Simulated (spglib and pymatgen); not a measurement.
## Ca20(CdGa3)3 in P422

```cif
data_Ca20Cd3Ga9
_chemical_formula_sum 'Ca20 Cd3 Ga9'
_space_group_name_H-M_alt 'P422'
_space_group_IT_number 89
_space_group_name_Hall 'P 4 2'
_cell_length_a 8.04232
_cell_length_b 8.04232
_cell_length_c 14.91733
_cell_angle_alpha 90.000
_cell_angle_beta 90.000
_cell_angle_gamma 90.000
loop_
_atom_site_label
_atom_site_type_symbol
_atom_site_symmetry_multiplicity
_atom_site_Wyckoff_symbol
_atom_site_fract_x
_atom_site_fract_y
_atom_site_fract_z
_atom_site_occupancy
Ca1 Ca 8 p 0.16840 0.31800 0.10750 1
Ca2 Ca 8 p 0.17450 0.32560 0.38920 1
Ca3 Ca 2 h 0.50000 0.50000 0.24520 1
Ca4 Ca 2 g 0.00000 0.00000 0.24780 1
Cd1 Cd 1 d 0.50000 0.50000 0.50000 1
Cd2 Cd 1 c 0.50000 0.50000 0.00000 1
Cd3 Cd 1 b 0.00000 0.00000 0.50000 1
Ga1 Ga 8 p 0.38930 0.11200 0.24870 1
Ga2 Ga 1 a 0.00000 0.00000 0.00000 1
```

Task: How many optical modes are there at Γ, of which symmetry, and which show in IR and Raman spectra?

Result: Point group 422, 32 atoms in the primitive cell, 96 modes. Γ = 11A1 + 15A2 + 9B1 + 9B2 + 26E. Acoustic: A2 + E. IR active: 14A2 + 25E. Raman active: 11A1 + 9B1 + 9B2 + 25E. Silent: none. (Labels as in phonopy's character tables, standard setting.)

Structure: Materials Project mp-1227579, relaxed with DFT. Analysis: spglib and pymatgen, 0.01 Å.
